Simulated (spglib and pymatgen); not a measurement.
Film: Ba2(AlAg)5, Amm2 (No. 38), a = 5.5104 Å, b = 11.1041 Å, c = 8.6937 Å, α = β = γ = 90.00°.

Substrate: Ge, Fd-3m, origin choice 1 (No. 227), a = b = c = 5.6749 Å, α = β = γ = 90.00°; face (110).

**Question.** Find a small coincidence cell for low-index faces of Ba2(AlAg)5 on Ge (110), and its misfit.

**Answer.** Several could match; the one computed here: lattice matching after Zur and McGill, cells up to 250 Å², about 3 % in length and 1 % in angle, strain as put on the film; geometry alone, chemistry at the interface ignored.

| film face | film meshes | substrate meshes | area (Å²) | side 1 (Å) | side 2 (Å) | angle (°) | strain 1 (%) | strain 2 (%) |
|---|---|---|---|---|---|---|---|---|
| (100) | none | – | – | – | – | – | – | – |
| (010) | none | – | – | – | – | – | – | – |
| (001) | 3 | 8 | 182.2 | 12.04 | 16.05 | 70.5 | -2.9 | +2.6 |
| (110) | 2 | 9 | 204.9 | 12.04 | 17.02 | 90.0 | -2.9 | -2.1 |

Ge: Coordinates from mp-32 of the Materials Project (computed, not measured).

The structure is the DFT-relaxed one (GGA, GGA+U or r2SCAN) of Materials Project entry mp-1228156. Worked out with spglib and pymatgen to 0.01 Å.
